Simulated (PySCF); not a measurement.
Gas-phase reaction: 4 HPO3 + 2 P + H2 = 6 HPO2

Energies from PySCF (xtb for GFN2), thermal terms from the rigid-rotor harmonic-oscillator model, ideal gas at 1 bar. † marks an energy on the PBE0/def2-TZVP geometry and frequencies; other levels use their own. CCSD(T) freezes the core. 6-31G* has spherical d functions here. Open shells (unrestricted): P (multiplicity 4); the rest are closed-shell singlets. GFN2 has no spin-polarisation term. B3LYP is the form with VWN-RPA correlation. HPO3, HPO2: computed as isolated molecules; such fragments, hydroxides, amides, oligomers or adducts are transient or little studied in the gas. CCSD(T) isn't extrapolated to the basis-set limit.

```
level                ΔH°(298 K), kJ
-------------------  --------------
B3LYP/6-31G*                   -641
CCSD(T)/def2-SVP†              -567
CCSD(T)/def2-TZVPP†      (withheld)
GFN2-xTB                 (withheld)
HF/6-31G*                      -268
M06-2X/def2-TZVP†        (withheld)
PBE/def2-TZVP†                 -617
PBE0/def2-SVP†           (withheld)
LDA/def2-TZVP†                 -698
```

Question: Some entries are withheld; supply them.

Answer: 
- CCSD(T)/def2-TZVPP†, ΔH°(298 K), kJ: -544
- GFN2-xTB, ΔH°(298 K), kJ: -1057
- M06-2X/def2-TZVP†, ΔH°(298 K), kJ: -623
- PBE0/def2-SVP†, ΔH°(298 K), kJ: -606
